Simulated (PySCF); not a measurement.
Gas-phase reaction: 3 GaI + 4 Cl → 2 GaCl2 + GaI3

Method: PySCF energies (xtb for GFN2) plus ideal-gas RRHO corrections (1 bar). † marks an energy on the PBE0/def2-TZVP geometry and frequencies; other levels use their own. CCSD(T) freezes the core. Open shells (unrestricted): Cl (multiplicity 2, electronic degeneracy 6), GaCl2 (multiplicity 2); the rest are closed-shell singlets. GFN2 has no spin-polarisation term. Spin-orbit splitting is ignored; it lowers the true energy and changes the entropy of Cl. B3LYP is the form with VWN-RPA correlation. I: scalar-relativistic def2 core potential, no spin-orbit coupling. Ga: all electrons, no relativistic terms. GaCl2: computed as isolated molecules; such fragments, hydroxides, amides, oligomers or adducts are transient or little studied in the gas. CCSD(T) isn't extrapolated to the basis-set limit; its ΔH°(298 K) is -982.8 kJ in def2-SVP and -1055.4 kJ in def2-TZVPP. The harmonic model lacks anharmonicity and excited electronic states, which grow with temperature; levels with a mode under 35 cm⁻¹ are left out. Soft modes under 120 cm⁻¹ make the harmonic entropy rough for GaCl2, GaI3.

ΔH° and ΔS° at 298 K: B3LYP/def2-TZVP† -966 kJ, -462 J/K; CCSD(T)/def2-SVP† -983 kJ, -462 J/K; GFN2-xTB -1109 kJ, -448 J/K; HF/def2-TZVP† -821 kJ, -462 J/K.

### Question
With the heat capacities included, give log10 K (1 bar) at 500, 800, 1000, 1600, 2500 K from B3LYP/def2-TZVP†, CCSD(T)/def2-SVP†, GFN2-xTB, HF/def2-TZVP†.

### Answer
| T (K) | B3LYP/def2-TZVP† | CCSD(T)/def2-SVP† | GFN2-xTB | HF/def2-TZVP† |
|---|---|---|---|---|
| 500 | 76.8 | 78.5 | 92.4 | 61.6 |
| 800 | 38.9 | 40.0 | 49.0 | 29.4 |
| 1000 | 26.3 | 27.2 | 34.5 | 18.7 |
| 1600 | 7.4 | 8.0 | 12.9 | 2.7 |
| 2500 | -3.9 | -3.5 | -0.1 | -6.9 |
